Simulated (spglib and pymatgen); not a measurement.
# K4ZnBi2: one structure

```
CELL_PARAMETERS angstrom
      3.10935    -5.29879     0.00000
      3.10935     5.29879     0.00000
      0.00000     0.00000    17.55192
ATOMIC_POSITIONS crystal
  K  0.10472 0.77214 0.60309
  K  0.89528 0.22786 0.10309
  K  0.77214 0.10472 0.39691
  K  0.22786 0.89528 0.89691
  K  0.43339 0.43339 0.50000
  K  0.56661 0.56661 0.00000
  K  0.50103 0.49897 0.75000
  K  0.49897 0.50103 0.25000
  Zn 0.83534 0.16466 0.75000
  Zn 0.16466 0.83534 0.25000
  Bi 0.76314 0.10276 0.60625
  Bi 0.23686 0.89724 0.10625
  Bi 0.10276 0.76314 0.39375
  Bi 0.89724 0.23686 0.89375
```

Q: Compute the reciprocal basis b1, b2, b3 (a_i·b_j = 2π δ_ij).

A: rows in 1/Å:
```
 1.0104  -0.5929   0.0000
 1.0104   0.5929   0.0000
 0.0000   0.0000   0.3580
```

Zone volume 0.4289 Å⁻³.

Q: Reduce the Γ-centred 4×4×2 Monkhorst–Pack mesh by symmetry and time reversal: how many points are left?

A: 14 of 32.

The structure is the DFT-relaxed one (GGA, GGA+U or r2SCAN) of Materials Project entry mp-1103566. Analysis: spglib and pymatgen, 0.01 Å.
